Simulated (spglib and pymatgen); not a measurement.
Space group Pnma (No. 62); a = 5.301 Å, b = 3.113 Å, c = 5.997 Å, α = β = γ = 90.00°

```
atom  site  symmetry       x       y       z
----  ----  --------  ------  ------  ------
Mg      4c       .m.  0.2485  0.2500  0.1033
H       4c       .m.  0.0226  0.7500  0.3331
H       4c       .m.  0.3609  0.2500  0.4253
```

All H atoms are moved by 0.15 Å along [001], the rest is kept.

### Question
Which space group has the crystal after this change?

### Answer
Orthorhombic, point group mm2 (order 4, from 8), Pearson symbol oP12. Geometry alone; nothing is said of energy. Sites in one of the equivalent settings:

Space group Pmn2₁ (No. 31); a = 3.113 Å, b = 5.301 Å, c = 5.997 Å, α = 90.00°, β = 90.00°, γ = 90.00°

```csv
atom,site,symmetry,x,y,z
Mg,2a,m..,0.0000,0.9985,0.1033
Mg,2a,m..,0.0000,0.4985,0.3967
H,2a,m..,0.5000,0.2726,0.1419
H,2a,m..,0.0000,0.2274,0.8081
H,2a,m..,0.0000,0.1109,0.4003
H,2a,m..,0.0000,0.6109,0.0496
```

The structure is the DFT-relaxed one (GGA, GGA+U or r2SCAN) of Materials Project entry mp-23712. (spglib and pymatgen; tolerance 0.01 Å.)
